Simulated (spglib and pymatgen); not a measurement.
Simulated powder pattern, Fe Kα, λ = 1.93735 Å (kinematic, ideal powder, no thermal factors, no anomalous dispersion; the 14 strongest lines at most, above 1 %, up to 2θ = 90°):

```csv
2θ (°),I/Imax (%)
27.19,57
31.04,38
34.82,77
41.73,56
44.73,100
50.07,12
52.91,15
56.09,16
57.90,17
65.50,15
66.97,29
67.74,25
73.70,33
75.82,15
```

**Question.** Pick the candidate that matches the pattern.
(A) YB4, P4/mbm (No. 127), a = b = 7.1041 Å, c = 4.0190 Å, α = β = γ = 90.00°
(B) LaB4, P4/mbm (No. 127), a = b = 7.3197 Å, c = 4.1876 Å, α = β = γ = 90.00°
(C) NdB4, P4/mbm (No. 127), a = b = 7.2393 Å, c = 4.1206 Å, α = β = γ = 90.00°
(D) MgB4, Pnma (No. 62), a = 5.4695 Å, b = 4.3781 Å, c = 7.4130 Å, α = β = γ = 90.00°

**Answer.** C, NdB4, P4/mbm (No. 127), a = b = 7.2393 Å, c = 4.1206 Å, α = β = γ = 90.00°

Other candidates: YB4, DFT-relaxed, Materials Project mp-637; LaB4, DFT-relaxed, Materials Project mp-7283; MgB4, DFT-relaxed, Materials Project mp-365.

Coordinates from mp-1632 of the Materials Project (computed, not measured). By spglib and pymatgen, symprec 0.01 Å.
